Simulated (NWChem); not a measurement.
|  | SMILES | formula | geometry optimised at |
|---|---|---|---|
| A | [C@H]([SiH3])(CO)O | C2H8O2Si | B3LYP/6-31G* (spherical d) |
| B | OCC[SiH2]O | C2H8O2Si | B3LYP/6-31G* (spherical d) |
| C | C(=C/F)(/C)Cl | C3H4ClF | B3LYP/6-31G* (spherical d) |
| D | C/C=C(\F)Cl | C3H4ClF | B3LYP/6-31G* (spherical d) |

Q: Rank by dipole moment, lowest first, as NWChem gives it at PBE0/def2-SVP. Flexible species stand in one conformer each, which need not be the lowest.

A: C (0.48 D), B (0.90 D), D (1.70 D), A (2.18 D)
